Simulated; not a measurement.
Convergence test for BIr₂ (P1, 6 atoms in the cell)

```yaml
crystal:
  lattice:
    - [3.88712, 0.00000, 0.00000]
    - [0.00000, 3.88712, 0.00000]
    - [0.00000, 0.00000, 5.93115]
  atoms:
    - { symbol: Ir, position: [0.98121, 0.03095, 0.98080] }
    - { symbol: Ir, position: [0.49216, 0.49585, 0.01751] }
    - { symbol: Ir, position: [0.48922, 0.00293, 0.27504] }
    - { symbol: Ir, position: [0.00796, 0.50556, 0.72070] }
    - { symbol: B, position: [0.51250, 0.97459, 0.71053] }
    - { symbol: B, position: [0.01696, 0.49013, 0.29541] }
```

Method: PBE (plane waves, PAW).

The starting cell was generated: these elements placed on a structure prototype, without a prior relaxation; it need not be a known phase or ordering of this composition. Its atoms were displaced at random. Spin polarisation is off. In the base run, with a pressure of about -11 GPa the cell is away from its equilibrium volume at this level. In the base run, forces exceed 1 eV/Å. The program's pressure includes its estimate of the finite-basis (Pulay) stress.

Held fixed: kpoints.mp_grid.grid = 8 8 5; hamiltonian.xc = pbe; hamiltonian.pseudopotentials = {kind: paw} (the program's default PAW files); scf.occupations.method = cold; scf.occupations.width = 0.05 eV.

ΔF is the free energy per atom less that of the last row (1e-12 eV).

The program starts here from atomic densities corrected by a trained network and corrects its stress for the error left by an unfinished SCF, so loose thresholds cost less than they might elsewhere.

The series runs over scf.convergence.dr2_threshold = 0.1 eV; 0.01 eV; 0.001 eV; 0.0001 eV; 1e-05 eV; 1e-06 eV; 1e-08 eV; 1e-10 eV; 1e-12 eV.

Problem. From which setting on does the largest force stay within 0.01 eV/Å of the last one?

Solution. From scf.convergence.dr2_threshold = 0.01 eV on; the one before it is off by 0.022 eV/Å. The value it settles on is 5.635 eV/Å at this level of theory and with the other settings as held.

| scf.convergence.dr2_threshold | ΔF (meV/atom) | pressure (GPa) | largest force (eV/Å) | iterations |
|---|---|---|---|---|
| 0.1 eV | 0.65 | -10.77 | 5.614 | 2 |
| 0.01 eV | 0.06 | -10.75 | 5.633 | 3 |
| 0.001 eV | 0.06 | -10.75 | 5.633 | 3 |
| 0.0001 eV | 0.01 | -10.75 | 5.635 | 4 |
| 1e-05 eV | 0.00 | -10.75 | 5.635 | 6 |
| 1e-06 eV | 0.00 | -10.75 | 5.635 | 6 |
| 1e-08 eV | 0.00 | -10.75 | 5.635 | 8 |
| 1e-10 eV | 0.00 | -10.75 | 5.635 | 9 |
| 1e-12 eV | 0.00 | -10.75 | 5.635 | 11 |

Keys are those of the program.
